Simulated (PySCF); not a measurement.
Gas-phase reaction: SiH2(NH2)2 + 6 Cl + SiH4 ⇌ 2 SiCl3NH2 + 3 H2

Method: PySCF energies plus ideal-gas RRHO corrections (1 bar). † marks an energy on the PBE0/def2-TZVP geometry and frequencies. Open shells (unrestricted): Cl (multiplicity 2); the rest are closed-shell singlets. Spin-orbit splitting is ignored; it lowers the true energy and changes the entropy of Cl. SiH2(NH2)2, SiCl3NH2: computed as isolated molecules; such fragments, hydroxides, amides, oligomers or adducts are transient or little studied in the gas.

r2SCAN/def2-TZVP† gives ΔH°(298 K) = -1837 kJ.

### Question
What do PBE0/def2-SVP†, HF/def2-TZVP†, PBE/def2-TZVP† give?

### Answer
PBE0/def2-SVP†: -1736 kJ; HF/def2-TZVP†: -1278 kJ; PBE/def2-TZVP†: -1825 kJ. For scale, ΔH°(298 K) is -1837 kJ at this level, -1834 kJ at ωB97M-V/def2-TZVP†, and runs from -2083 to -1190 kJ over the 20 levels computed.
